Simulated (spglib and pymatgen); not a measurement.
Space group P4/nmm, origin choice 1 (No. 129); a = 3.9072 Å, b = 3.9072 Å, c = 9.4057 Å, α = 90.00°, β = 90.00°, γ = 90.00°

| atom | site | symmetry | x | y | z |
|---|---|---|---|---|---|
| Ho | 2c | 4mm | 0.0000 | 0.5000 | 0.1144 |
| I | 2c | 4mm | 0.5000 | 0.0000 | 0.3175 |
| O | 2a | -4m2 | 0.0000 | 0.0000 | 0.0000 |

Task: List the spots of the zero-order Laue zone for the beam along [100].

Result: one of each Friedel pair, out to 0.53 1/Å (kinematic intensities, thin crystal, no double diffraction; above 0.5 % of the strongest):

| hkl | g (1/Å) | d (Å) | I (%) |
|---|---|---|---|
| 001 | 0.106 | 9.406 | 32 |
| 002 | 0.213 | 4.703 | 4.7 |
| 011 | 0.277 | 3.608 | 1.6 |
| 0 1 -1 | 0.277 | 3.608 | 1.6 |
| 003 | 0.319 | 3.135 | 11 |
| 012 | 0.333 | 3.005 | 100 |
| 0 1 -2 | 0.333 | 3.005 | 100 |
| 013 | 0.409 | 2.445 | 31 |
| 0 1 -3 | 0.409 | 2.445 | 31 |
| 004 | 0.425 | 2.351 | 18 |
| 014 | 0.496 | 2.015 | 8.2 |
| 0 1 -4 | 0.496 | 2.015 | 8.2 |
| 020 | 0.512 | 1.954 | 81 |
| 021 | 0.523 | 1.913 | 5.9 |
| 0 2 -1 | 0.523 | 1.913 | 5.9 |
| 005 | 0.532 | 1.881 | 36 |

Structure: Materials Project mp-753173, relaxed with DFT. Analysis: spglib and pymatgen, 0.01 Å.
